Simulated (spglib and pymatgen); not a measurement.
A powder of LaS₂ is tetragonal.

Simulated powder pattern, Cu Kα, λ = 1.54184 Å (kinematic, ideal powder, no thermal factors, no anomalous dispersion; the 18 strongest lines at most, above 1 %, up to 2θ = 90°):

```json
[
 {"2θ (°)": "21.37", "I/Imax (%)": "29"},
 {"2θ (°)": "24.46", "I/Imax (%)": "100"},
 {"2θ (°)": "31.26", "I/Imax (%)": "43"},
 {"2θ (°)": "32.29", "I/Imax (%)": "17"},
 {"2θ (°)": "33.11", "I/Imax (%)": "24"},
 {"2θ (°)": "38.18", "I/Imax (%)": "75"},
 {"2θ (°)": "39.40", "I/Imax (%)": "47"},
 {"2θ (°)": "44.80", "I/Imax (%)": "34"},
 {"2θ (°)": "50.14", "I/Imax (%)": "13"},
 {"2θ (°)": "51.70", "I/Imax (%)": "27"},
 {"2θ (°)": "56.29", "I/Imax (%)": "13"},
 {"2θ (°)": "60.14", "I/Imax (%)": "11"},
 {"2θ (°)": "61.16", "I/Imax (%)": "25"},
 {"2θ (°)": "65.21", "I/Imax (%)": "11"},
 {"2θ (°)": "72.01", "I/Imax (%)": "8.2"},
 {"2θ (°)": "78.02", "I/Imax (%)": "10"},
 {"2θ (°)": "78.15", "I/Imax (%)": "18"},
 {"2θ (°)": "88.94", "I/Imax (%)": "10"}
]
```

Q: Index the lines and give the lattice centring and cell parameters.

A: Centring P, a = 4.046 Å, b = 4.046 Å, c = 8.318 Å, α = 90.00°, β = 90.00°, γ = 90.00°. Lines: 21.37° (002), 24.46° (101), 31.26° (110), 32.29° (003), 33.11° (111), 38.18° (112), 39.40° (103), 44.80° (200), 50.14° (202), 51.70° (211), 56.29° (203), 60.14° (105), 61.16° (213), 65.21° (220), 72.01° (106), 78.02° (215), 78.15° (312), 88.94° (216). The structure behind the pattern has space group P4/nmm, origin choice 1 (No. 129); the lines alone need not fix it.

Structure: Materials Project mp-1018751, relaxed with DFT. (spglib and pymatgen; tolerance 0.01 Å.)
